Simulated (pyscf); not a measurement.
Optimised with ωB97X-D3(BJ)/def2-SVP in PySCF.

Problem. What is the homolytic dissociation enthalpy (298 K, ωB97M-D3(BJ)/def2-TZVP) of the N–Ti bond of H₂N–Ti(NH₂)(Cl)–Cl, to NH₂• + [H₂N–Ti(Cl)–Cl]•?

Solution. N–Ti to NH₂• + [H₂N–Ti(Cl)–Cl]•: 3.24 eV. The 7 functionals that were run give +3.10 (M06-2X) to +3.70 eV (PBE). The radicals are drawn with the spin at the cut bond; how far it spreads was not checked. Other isomers of [H₂N–Ti(Cl)–Cl]• were not searched in full and may lie lower. Open-shell species with a d-block atom are single-reference here; other states, and whether the spin sits on metal or ligand, were not checked.
